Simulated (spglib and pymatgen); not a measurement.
Space group P-4m2 (No. 115); a = b = 3.7525 Å, c = 10.2771 Å, α = β = γ = 90.00°

```tsv
atom	site	symmetry	x	y	z
Zr	2g	2mm.	0.0000	0.5000	0.2038
Si	1b	-4m2	0.5000	0.5000	0.0000
Te	2g	2mm.	0.5000	0.0000	0.3395
As	1a	-4m2	0.0000	0.0000	0.0000
```

**Question.** Generate every atomic position in the conventional cell.

**Answer.** 6 atoms, in fractional coordinates:

| atom | x | y | z |
|---|---|---|---|
| Zr | 0.0000 | 0.5000 | 0.2038 |
| Zr | 0.5000 | 0.0000 | 0.7962 |
| Si | 0.5000 | 0.5000 | 0.0000 |
| Te | 0.0000 | 0.5000 | 0.6605 |
| Te | 0.5000 | 0.0000 | 0.3395 |
| As | 0.0000 | 0.0000 | 0.0000 |

The structure is the DFT-relaxed one (GGA, GGA+U or r2SCAN) of Materials Project entry mp-1215465. Analysis: spglib and pymatgen, 0.01 Å.
